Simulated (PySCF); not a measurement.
Gas-phase reaction: 3 GaH + N₂ + NH₃ = 3 GaNH₂

Energies from PySCF (xtb for GFN2), thermal terms from the rigid-rotor harmonic-oscillator model, ideal gas at 1 bar. † marks an energy on the PBE0/def2-TZVP geometry and frequencies; other levels use their own. MP2 freezes the core. All species are closed-shell singlets. Ga: all electrons, no relativistic terms. GaH, GaNH₂: computed as isolated molecules; such fragments, hydroxides, amides, oligomers or adducts are transient or little studied in the gas. MP2 isn't extrapolated to the basis-set limit.

MP2/def2-TZVPP† gives ΔH°(298 K) = -337 kJ.

Question: What do MP2/def2-SVP†, PBE/def2-SVP, GFN2-xTB give?

Answer: MP2/def2-SVP†: -285 kJ; PBE/def2-SVP: -339 kJ; GFN2-xTB: -497 kJ. For scale, ΔH°(298 K) is -337 kJ at this level, -309 kJ at ωB97M-V/def2-TZVP†, and runs from -497 to -172 kJ over the 20 levels computed.
